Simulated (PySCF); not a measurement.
**From computed data to an observable: entropy of an ideal gas**

B(H)(F)(vinyl) (C2H4BF), SMILES C=CBF.

The structure is a stationary point at B3LYP-D3(BJ)/def2-SVP. Other conformers were not sampled.

B3LYP-D3(BJ)/def2-SVP run with PySCF gives the harmonic wavenumbers 133, 262, 468, 536, 911, 918, 1021, 1050, 1087, 1120, 1264, 1359, 1448, 1678, 2597, 3119, 3138, 3213 cm⁻¹ and the rotational temperatures 2.0762, 0.1916, 0.1754 K. The molar mass is 57.86 g/mol, the symmetry number 1, the spin multiplicity 1.

Question: Work out the entropy at 298.15 K and 1 atm in the rigid-rotor, harmonic-oscillator model.

Answer: 
Translation (Sackur–Tetrode at 1 atm): S = R[1.5 ln M + 2.5 ln T − 1.16487] = 159.4 J/(mol K).
Rotation: q = (√π/σ) T^1.5/√(θA θB θC) = 34500, S = R[ln q + 3/2] = 99.4 J/(mol K).
Vibration: with u = 1.4388 ν/T, each mode gives R[u/(e^u − 1) − ln(1 − e^−u)]:
```tsv
ν (cm⁻¹)	modes	u	S (J/(mol K))
133	1	0.64	12.14
262	1	1.26	6.90
468	1	2.26	3.11
536	1	2.59	2.40
911	1	4.40	0.56
918	1	4.43	0.54
1021	1	4.93	0.36
1050	1	5.07	0.32
1087	1	5.25	0.28
1120	1	5.40	0.24
1264	1	6.10	0.13
1359	1	6.56	0.09
1448	1	6.99	0.06
1678	1	8.10	0.02
```
The stiffer modes add less than 0.005 each. Sum 27.2 J/(mol K).
Spin: R ln 1 = 0.0 J/(mol K).
Total 285.9 J/(mol K); the program's own thermochemistry gives 285.9. Translation makes up 56 % and vibration 9 %. Anharmonicity, hindered rotation and orbital degeneracy are left out.
